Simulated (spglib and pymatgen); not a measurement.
Space group P4/mbm (No. 127); a = b = 8.3321 Å, c = 3.8822 Å, α = β = γ = 90.00°

```tsv
atom	site	symmetry	x	y	z
Ce	4g	m.2m	0.1589	0.3411	0.0000
Ni	8j	m..	0.2125	0.0767	0.5000
Ni	2a	4/m..	0.0000	0.0000	0.0000
C	2b	4/m..	0.5000	0.5000	0.5000
C	4h	m.2m	0.4419	0.0581	0.5000
```

**Question.** List the strongest reflections for Fe Kα radiation (λ = 1.93735 Å).

**Answer.** Simulated powder pattern, Fe Kα, λ = 1.93735 Å (kinematic, ideal powder, no thermal factors, no anomalous dispersion; the 30 strongest lines at most, above 1 %, up to 2θ = 90°):

```json
[
 {"2θ (°)": "18.93", "I/Imax (%)": "2.1", "hkl": "(110)"},
 {"2θ (°)": "26.89", "I/Imax (%)": "3.1", "hkl": "(200)"},
 {"2θ (°)": "30.14", "I/Imax (%)": "22", "hkl": "(210)"},
 {"2θ (°)": "34.77", "I/Imax (%)": "3.6", "hkl": "(111)"},
 {"2θ (°)": "42.24", "I/Imax (%)": "100", "hkl": "(211)"},
 {"2θ (°)": "43.14", "I/Imax (%)": "11", "hkl": "(310)"},
 {"2θ (°)": "48.76", "I/Imax (%)": "20", "hkl": "(221)"},
 {"2θ (°)": "49.56", "I/Imax (%)": "10", "hkl": "(320)"},
 {"2θ (°)": "52.76", "I/Imax (%)": "50", "hkl": "(311)"},
 {"2θ (°)": "57.29", "I/Imax (%)": "30", "hkl": "(410)"},
 {"2θ (°)": "58.39", "I/Imax (%)": "4.0", "hkl": "(321)"},
 {"2θ (°)": "59.11", "I/Imax (%)": "5.4", "hkl": "(330)"},
 {"2θ (°)": "59.87", "I/Imax (%)": "21", "hkl": "(002)"},
 {"2θ (°)": "62.65", "I/Imax (%)": "10", "hkl": "(420)"},
 {"2θ (°)": "63.71", "I/Imax (%)": "4.5", "hkl": "(401)"},
 {"2θ (°)": "67.11", "I/Imax (%)": "5.5", "hkl": "(331)"},
 {"2θ (°)": "68.48", "I/Imax (%)": "5.0", "hkl": "(212)"},
 {"2θ (°)": "72.71", "I/Imax (%)": "1.7", "hkl": "(510)"},
 {"2θ (°)": "76.61", "I/Imax (%)": "4.4", "hkl": "(312)"},
 {"2θ (°)": "77.52", "I/Imax (%)": "6.7", "hkl": "(520)"},
 {"2θ (°)": "80.06", "I/Imax (%)": "1.0", "hkl": "(511)"},
 {"2θ (°)": "81.34", "I/Imax (%)": "5.0", "hkl": "(322)"},
 {"2θ (°)": "84.75", "I/Imax (%)": "9.1", "hkl": "(521)"},
 {"2θ (°)": "85.36", "I/Imax (%)": "4.2", "hkl": "(530)"},
 {"2θ (°)": "87.57", "I/Imax (%)": "19", "hkl": "(412)"},
 {"2θ (°)": "88.46", "I/Imax (%)": "1.4", "hkl": "(600)"},
 {"2θ (°)": "89.12", "I/Imax (%)": "3.9", "hkl": "(332)"},
 {"2θ (°)": "89.40", "I/Imax (%)": "4.0", "hkl": "(441)"}
]
```

Coordinates from mp-1189522 of the Materials Project (computed, not measured). Analysis: spglib and pymatgen, 0.01 Å.
